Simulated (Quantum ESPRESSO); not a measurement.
## Input and output of a self-consistent single point for NaHg2 (P1, 3 atoms in the cell) (Quantum ESPRESSO)

Method: LDA (PZ), GBRV 1.5 ultrasoft (LDA) pseudopotentials (plane waves; Quantum ESPRESSO 7.5).

Input as run:

```fortran
&control
  calculation = 'scf',
  prefix = 'nahg2',
  outdir = './tmp',
  pseudo_dir = './',
  tprnfor = .true.,
  tstress = .true.,
/
&system
  ibrav = 0,
  nat = 3,
  ntyp = 2,
  ecutwfc = 40,
  ecutrho = 200,
  occupations = 'smearing',
  smearing = 'marzari-vanderbilt',
  degauss = 0.0036749,
/
&electrons
  conv_thr = 1.0e-11,
/
ATOMIC_SPECIES
Hg   200.5920  hg_lda_v1.uspp.F.UPF
Na    22.9898  na_lda_v1.5.uspp.F.UPF
ATOMIC_POSITIONS angstrom
Hg   -0.01657558    2.88734253    1.60920761
Hg    2.51225455    1.44444650    1.63200777
Na    0.01882103    0.02345298   -0.01081538
K_POINTS automatic
6 6 8  0 0 0
CELL_PARAMETERS bohr
   9.50343268     0.00000000     0.00000000
  -4.75171634     8.23021459     0.00000000
   0.00000000     0.00000000     6.10457127
```

Log, with long lists cut:

```
     G-vector sticks info
     --------------------
     sticks:   dense  smooth     PW     G-vecs:    dense   smooth      PW
     Sum        1261    1003    313                22767    16315    2785

     bravais-lattice index     =            0
     lattice parameter (alat)  =       9.5034  a.u.
     unit-cell volume          =     477.4708 (a.u.)^3
     number of atoms/cell      =            3
     number of atomic types    =            2
     number of electrons       =        33.00
     number of Kohn-Sham states=           21
     kinetic-energy cutoff     =      40.0000  Ry
     charge density cutoff     =     200.0000  Ry
     scf convergence threshold =      1.0E-11
     mixing beta               =       0.7000
     number of iterations used =            8  plain     mixing
     Exchange-correlation=  SLA  PZ   NOGX NOGC
                           (   1   1   0   0   0   0   0)

     crystal axes: (cart. coord. in units of alat)
               a(1) = (   1.000000   0.000000   0.000000 )
               a(2) = (  -0.500000   0.866025   0.000000 )
               a(3) = (   0.000000   0.000000   0.642354 )

     reciprocal axes: (cart. coord. in units 2 pi/alat)
               b(1) = (  1.000000  0.577350 -0.000000 )
               b(2) = (  0.000000  1.154700  0.000000 )
               b(3) = (  0.000000 -0.000000  1.556773 )

     ./hg_lda_v1.uspp.F.UPF
     Pseudo is Ultrasoft + core correction, Zval = 12.0
     Using radial grid of  985 points,  6 beta functions with:
     Q(r) pseudized with  8 coefficients,  rinner =    2.000   2.000   2.000
                                                       2.000   2.000

     ./na_lda_v1.5.uspp.F.UPF
     Pseudo is Ultrasoft, Zval =  9.0
     Using radial grid of  819 points,  5 beta functions with:
     Q(r) pseudized with  8 coefficients,  rinner =    1.250   1.250   1.250
                                                       1.250   1.250

     atomic species   valence    mass     pseudopotential
     Hg               12.00   200.59200     Hg( 1.00)
     Na                9.00    22.98980     Na( 1.00)

     No symmetry found

   Cartesian axes

     site n.     atom                  positions (alat units)
         1        Hg     tau(   1) = (  -0.0032960   0.5741385   0.3199856  )
         2        Hg     tau(   2) = (   0.4995535   0.2872234   0.3245193  )
         3        Na     tau(   3) = (   0.0037425   0.0046635  -0.0021506  )

     number of k points=   148  Marzari-Vanderbilt smearing, width (Ry)=  0.0037

     Number of k-points >= 100: set verbosity='high' to print them.

     Dense  grid:    22767 G-vectors     FFT dimensions: (  45,  45,  27)

     Smooth grid:    16315 G-vectors     FFT dimensions: (  40,  40,  25)

     Initial potential from superposition of free atoms

     starting charge      32.9944, renormalised to      33.0000

     Self-consistent Calculation

     iteration #  1     ecut=    40.00 Ry     beta= 0.70
     Davidson diagonalization with overlap
     ethr =  1.00E-02,  avg # of iterations =  5.1

     Threshold (ethr) on eigenvalues was too large:
     Diagonalizing with lowered threshold

     Davidson diagonalization with overlap
     ethr =  1.63E-04,  avg # of iterations =  3.9

     total energy              =    -310.19802028 Ry
     estimated scf accuracy    <       0.05798733 Ry

     iteration #  2     ecut=    40.00 Ry     beta= 0.70
     Davidson diagonalization with overlap
     ethr =  1.76E-04,  avg # of iterations =  2.3

     total energy              =    -310.21176596 Ry
     estimated scf accuracy    <       0.04805053 Ry

     iteration #  3     ecut=    40.00 Ry     beta= 0.70
     Davidson diagonalization with overlap
     ethr =  1.46E-04,  avg # of iterations =  2.0
     Minimization algorithm failed to find Fermi energy: reverting to bisection
     Possible cause: smearing is larger than the electronic band-gap.

     total energy              =    -310.22201949 Ry
     estimated scf accuracy    <       0.00024269 Ry

   [... 6 blocks of this kind left out ...]

     iteration # 10     ecut=    40.00 Ry     beta= 0.70
     Davidson diagonalization with overlap
     ethr =  4.07E-13,  avg # of iterations =  2.0

     total energy              =    -310.22209620 Ry
     estimated scf accuracy    <          4.8E-11 Ry

     iteration # 11     ecut=    40.00 Ry     beta= 0.70
     Davidson diagonalization with overlap
     ethr =  1.45E-13,  avg # of iterations =  2.0

     End of self-consistent calculation

     Number of k-points >= 100: set verbosity='high' to print the bands.

     the Fermi energy is     8.5673 ev

!    total energy              =    -310.22209620 Ry
     estimated scf accuracy    <          7.1E-13 Ry
     smearing contrib. (-TS)   =       0.00002226 Ry
     internal energy E=F+TS    =    -310.22211847 Ry

     The total energy is F=E-TS. E is the sum of the following terms:
     one-electron contribution =     -98.34753421 Ry
     hartree contribution      =      73.49080618 Ry
     xc contribution           =     -91.20525829 Ry
     ewald contribution        =    -194.16013215 Ry

     convergence has been achieved in  11 iterations

     Forces acting on atoms (cartesian axes, Ry/au):

     atom    1 type  1   force =     0.00249901    0.00199489   -0.00032801
     atom    2 type  1   force =    -0.00128016   -0.00042671   -0.00014068
     atom    3 type  2   force =    -0.00121885   -0.00156818    0.00046868

     Total force =     0.004042     Total SCF correction =     0.000001

          total   stress  (Ry/bohr**3)                   (kbar)     P=      -25.17
  -0.00015830   0.00000672  -0.00000035          -23.29        0.99       -0.05
   0.00000672  -0.00016626  -0.00000037            0.99      -24.46       -0.05
  -0.00000035  -0.00000037  -0.00018872           -0.05       -0.05      -27.76

   JOB DONE.
```

The run converged in 11 iterations.

The starting cell comes from a database of published, mostly measured structures (it also holds non-ambient and calculated ones), without a prior relaxation at this level. Its atoms were displaced at random from the sites of space group no. 191.

Cost on one core of a shared machine: roughly 70 s.
